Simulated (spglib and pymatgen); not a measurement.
# Sr₂Bi₂O₅ in Pnma

Space group Pnma (No. 62); a = 14.326 Å, b = 6.208 Å, c = 7.675 Å, α = 90.00°, β = 90.00°, γ = 90.00°

```tsv
atom	site	symmetry	x	y	z
Sr	4c	.m.	0.4346	0.2500	0.3734
Sr	4c	.m.	0.0527	0.7500	0.3770
Bi	4c	.m.	0.1860	0.2500	0.1160
Bi	4c	.m.	0.1932	0.2500	0.6325
O	8d	1	0.0938	0.0101	0.6180
O	8d	1	0.0874	0.0091	0.1329
O	4c	.m.	0.2449	0.2500	0.3721
```

List all atoms of the conventional cell.

36 atoms, in fractional coordinates:

| atom | x | y | z |
|---|---|---|---|
| Sr | 0.0654 | 0.7500 | 0.8734 |
| Sr | 0.4346 | 0.2500 | 0.3734 |
| Sr | 0.5654 | 0.7500 | 0.6266 |
| Sr | 0.9346 | 0.2500 | 0.1266 |
| Sr | 0.0527 | 0.7500 | 0.3770 |
| Sr | 0.4473 | 0.2500 | 0.8770 |
| Sr | 0.5527 | 0.7500 | 0.1230 |
| Sr | 0.9473 | 0.2500 | 0.6230 |
| Bi | 0.1860 | 0.2500 | 0.1160 |
| Bi | 0.3140 | 0.7500 | 0.6160 |
| Bi | 0.6860 | 0.2500 | 0.3840 |
| Bi | 0.8140 | 0.7500 | 0.8840 |
| Bi | 0.1932 | 0.2500 | 0.6325 |
| Bi | 0.3068 | 0.7500 | 0.1325 |
| Bi | 0.6932 | 0.2500 | 0.8675 |
| Bi | 0.8068 | 0.7500 | 0.3675 |
| O | 0.0938 | 0.0101 | 0.6180 |
| O | 0.0938 | 0.4899 | 0.6180 |
| O | 0.4062 | 0.5101 | 0.1180 |
| O | 0.4062 | 0.9899 | 0.1180 |
| O | 0.5938 | 0.0101 | 0.8820 |
| O | 0.5938 | 0.4899 | 0.8820 |
| O | 0.9062 | 0.5101 | 0.3820 |
| O | 0.9062 | 0.9899 | 0.3820 |
| O | 0.0874 | 0.0091 | 0.1329 |
| O | 0.0874 | 0.4909 | 0.1329 |
| O | 0.4126 | 0.5091 | 0.6329 |
| O | 0.4126 | 0.9909 | 0.6329 |
| O | 0.5874 | 0.0091 | 0.3671 |
| O | 0.5874 | 0.4909 | 0.3671 |
| O | 0.9126 | 0.5091 | 0.8671 |
| O | 0.9126 | 0.9909 | 0.8671 |
| O | 0.2449 | 0.2500 | 0.3721 |
| O | 0.2551 | 0.7500 | 0.8721 |
| O | 0.7449 | 0.2500 | 0.1279 |
| O | 0.7551 | 0.7500 | 0.6279 |

The structure is the DFT-relaxed one (GGA, GGA+U or r2SCAN) of Materials Project entry mp-23357. (spglib and pymatgen; tolerance 0.01 Å.)
